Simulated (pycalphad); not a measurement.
An equivalent pycalphad script:

```python
from pycalphad import Database, equilibrium, calculate, variables as v
import numpy as np
db = Database('COST507.tdb')
comps = ['TA', 'TI', 'VA']
phases = ['BCC_A2', 'HCP_A3', 'LIQUID']
eq = equilibrium(db, comps, phases, {v.X('TI'): 0.02, v.T: np.arange(3500, 499, -50), v.P: 101325, v.N: 1}, output=['HM', 'SM'])
```

Source of the numbers: pycalphad with the COST 507 light-alloy database (1999); pressure 1 atm. The data set is of 1999 and partly superseded. Phase fractions are per mole of atoms. Diffusion is slow at the low end, where real alloys seldom reach equilibrium.

Results at three of the temperatures:

```
T = 2700.00 K, P = 101325 Pa, N = 1 mol of atoms
G = -210229 J/mol, H = 71819 J/mol, S = 104.46 J/(mol K)  (SER reference)
chemical potentials (J/mol): Ta -208946, Ti -273065
phase             fraction      x(Ta)      x(Ti)
BCC_A2              1.0000     0.9800     0.0200
```

```
T = 1600.00 K, P = 101325 Pa, N = 1 mol of atoms
G = -104009 J/mol, H = 36387 J/mol, S = 87.75 J/(mol K)  (SER reference)
chemical potentials (J/mol): Ta -103413, Ti -133220
phase             fraction      x(Ta)      x(Ti)
BCC_A2              1.0000     0.9800     0.0200
```

```
T = 950.00 K, P = 101325 Pa, N = 1 mol of atoms
G = -51466 J/mol, H = 17678 J/mol, S = 72.78 J/(mol K)  (SER reference)
chemical potentials (J/mol): Ta -51245, Ti -62307
phase             fraction      x(Ta)      x(Ti)
BCC_A2              1.0000     0.9800     0.0200
```

Changes of the phase set, refined by bisection:

```json
[
 {"T (°C)": "2985.9", "phases above": "liquid", "phases below": "bcc + liquid"},
 {"T (°C)": "2939.6", "phases above": "bcc + liquid", "phases below": "bcc"}
]
```

BCC_A2 is bcc.
